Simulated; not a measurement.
Space group P4₂/nmc, origin choice 1 (No. 137); a = b = 3.389 Å, c = 5.340 Å, α = β = γ = 90.00°

| atom | site | symmetry | x | y | z |
|---|---|---|---|---|---|
| Ti | 2a | -4m2 | 0.0000 | 0.0000 | 0.0000 |
| O | 4d | 2mm. | 0.0000 | 0.5000 | 0.1569 |

In the conventional cell, repeated periodically, the O atom at (0.0000, 0.5000, 0.1569) of the first cell is removed; no atom relaxes.

Question: Which space group has the crystal after this change?

Answer: Orthorhombic, point group mm2 (order 4, from 16), Pearson symbol oP5. Geometry alone; nothing is said of energy. Sites in one of the equivalent settings:

Space group Pmm2 (No. 25); a = b = 3.3885 Å, c = 5.3402 Å, α = β = γ = 90.00°

```csv
atom,site,symmetry,x,y,z
Ti,1a,mm2,0.0000,0.0000,0.0000
Ti,1d,mm2,0.5000,0.5000,0.5000
O,1b,mm2,0.0000,0.5000,0.6569
O,1c,mm2,0.5000,0.0000,0.3431
O,1c,mm2,0.5000,0.0000,0.8431
```

The structure was relaxed: PBE, not spin-polarised, no dispersion term. These elements were put into this structure type; it need not be a real phase. Worked out with spglib and pymatgen to 0.01 Å.
